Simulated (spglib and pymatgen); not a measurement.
# Pr₂CBr in P6₃/mmc

Space group P6₃/mmc (No. 194); a = b = 3.8457 Å, c = 14.9700 Å, α = β = 90.00°, γ = 120.00°

```tsv
atom	site	symmetry	x	y	z
Pr	4f	3m.	0.3333	0.6667	0.0926
C	2a	-3m.	0.0000	0.0000	0.0000
Br	2d	-6m2	0.6667	0.3333	0.2500
```

### Question
Expand the sites to the full conventional cell.

### Answer
8 atoms, in fractional coordinates:

| atom | x | y | z |
|---|---|---|---|
| Pr | 0.3333 | 0.6667 | 0.0926 |
| Pr | 0.3333 | 0.6667 | 0.4074 |
| Pr | 0.6667 | 0.3333 | 0.5926 |
| Pr | 0.6667 | 0.3333 | 0.9074 |
| C | 0.0000 | 0.0000 | 0.0000 |
| C | 0.0000 | 0.0000 | 0.5000 |
| Br | 0.3333 | 0.6667 | 0.7500 |
| Br | 0.6667 | 0.3333 | 0.2500 |

The structure is the DFT-relaxed one (GGA, GGA+U or r2SCAN) of Materials Project entry mp-568066. (spglib and pymatgen; tolerance 0.01 Å.)
